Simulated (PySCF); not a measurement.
Gas-phase reaction: 6 GaH(CH3)2 → 3 Ga2H6 + 4 C3H6 (propylene)

Computed with PySCF and rigid-rotor harmonic-oscillator thermochemistry at 1 bar. † marks an energy on the PBE0/def2-TZVP geometry and frequencies; other levels use their own. CCSD(T) freezes the core. 6-31G* has spherical d functions here. All species are closed-shell singlets. B3LYP is the form with VWN-RPA correlation. Ga: all electrons, no relativistic terms. Methyl groups turn as free rotors in GaH(CH3)2. GaH(CH3)2, Ga2H6: computed as isolated molecules; such fragments, hydroxides, amides, oligomers or adducts are transient or little studied in the gas. CCSD(T) isn't extrapolated to the basis-set limit; its ΔH°(298 K) is 300.9 kJ in def2-SVP and 382.3 kJ in def2-TZVPP. The harmonic model lacks anharmonicity and excited electronic states, which grow with temperature; levels with a mode under 35 cm⁻¹ are left out. Internal rotation in C3H6 (propylene) is treated as a harmonic vibration of one conformer, which makes the entropy rough.

```tsv
level	ΔE electronic, kJ	ΔH°(298 K), kJ	ΔS°(298 K), J/K	ΔG°(2000 K), kJ
B3LYP/6-31G*	443	386	36	246
CCSD(T)/def2-SVP†	344	301	30	190
HF/def2-TZVP†	381	338	30	226
PBE/def2-TZVP†	414	371	30	260
PBE0/def2-TZVP	441	398	30	286
LDA/def2-TZVP†	385	342	30	231
ωB97M-V/def2-TZVP†	436	393	30	282
```
ΔH° is lowest at CCSD(T)/def2-SVP† and highest at PBE0/def2-TZVP. No reference value is set beside these.
